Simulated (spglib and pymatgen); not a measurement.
```cif
data_B18Ni36Y3
_chemical_formula_sum 'Y3 Ni36 B18'
_space_group_name_H-M_alt 'R-3m :H'
_space_group_IT_number 166
_space_group_name_Hall '-R 3 2"'
_cell_length_a 9.49198
_cell_length_b 9.49198
_cell_length_c 7.39586
_cell_angle_alpha 90.000
_cell_angle_beta 90.000
_cell_angle_gamma 120.000
loop_
_atom_site_label
_atom_site_type_symbol
_atom_site_symmetry_multiplicity
_atom_site_Wyckoff_symbol
_atom_site_fract_x
_atom_site_fract_y
_atom_site_fract_z
_atom_site_occupancy
Y1 Y 3 a 0.00000 0.00000 0.00000 1
Ni1 Ni 18 g 0.36905 0.36905 0.50000 1
Ni2 Ni 18 h 0.08870 0.17740 0.36485 1
B1 B 18 h 0.18944 0.37889 0.04443 1
```

Problem. Which lines does a powder of this crystal give with Mo Kα radiation (λ = 0.71073 Å)?

Solution. Simulated powder pattern, Mo Kα, λ = 0.71073 Å (kinematic, ideal powder, no thermal factors, no anomalous dispersion; the 30 strongest lines at most, above 1 %, up to 2θ = 45°):

```csv
2θ (°),d (Å),I/Imax (%),hkl
7.41,5.498,10,(1 0 -1 1)
14.25,2.864,4.5,(2 1 -3 1)
14.85,2.749,31,(2 0 -2 2)
14.90,2.740,24,(3 0 -3 0)
17.23,2.373,5.6,(2 2 -4 0)
18.70,2.188,52,(1 1 -2 3)
18.77,2.179,100,(1 3 -4 1)
21.10,1.941,18,(3 1 -4 2)
22.36,1.833,41,(3 0 -3 3)+(0 3 -3 3)
22.43,1.827,6.6,(3 2 -5 1)
22.72,1.804,7.0,(1 0 -1 4)
22.82,1.796,15,(0 4 -4 2)
22.85,1.794,6.0,(4 1 -5 0)
23.99,1.710,4.9,(2 2 -4 3)
24.33,1.686,4.7,(0 2 -2 4)
24.42,1.680,4.6,(2 3 -5 2)
25.96,1.582,22,(3 3 -6 0)
27.37,1.502,23,(5 0 -5 2)
28.36,1.450,9.6,(1 4 -5 3)+(4 1 -5 3)
33.28,1.241,9.1,(3 1 -4 5)
33.63,1.229,10,(0 5 -5 4)
35.64,1.161,6.9,(5 2 -7 3)+(2 5 -7 3)
35.69,1.160,14,(3 5 -8 1)+(7 0 -7 1)
36.86,1.124,9.0,(0 3 -3 6)+(3 0 -3 6)
37.02,1.119,7.6,(5 3 -8 2)+(0 7 -7 2)
38.02,1.091,5.0,(4 3 -7 4)
38.08,1.089,4.8,(2 6 -8 2)
38.83,1.069,11,(4 4 -8 3)
41.73,0.998,4.3,(3 4 -7 5)
42.87,0.972,4.3,(3 3 -6 6)
```

Coordinates from mp-1106267 of the Materials Project (computed, not measured). By spglib and pymatgen, symprec 0.01 Å.
